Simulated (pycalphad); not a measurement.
Computed with pycalphad from the COST 507 light-alloy database (1999), at 1 atm. These are 1990s assessments: newer ones move some temperatures and phases. Kinetics are ignored, which matters at the lower temperatures.

Q: How does the equilibrium phase assembly of Fe-42.5Al (at.%) change on cooling from 2227 °C to 227 °C?

A: 
| T (°C) | phases above | phases below |
|---|---|---|
| 1390.5 | LIQUID | BCC_A2 + LIQUID |
| 1346 ± 6 | BCC_A2 + LIQUID | BCC_B2 |
Changes were sought between steps of 50 K, so a narrower field can be missed.

BCC_A2 is bcc; BCC_B2 is ordered bcc (B2).
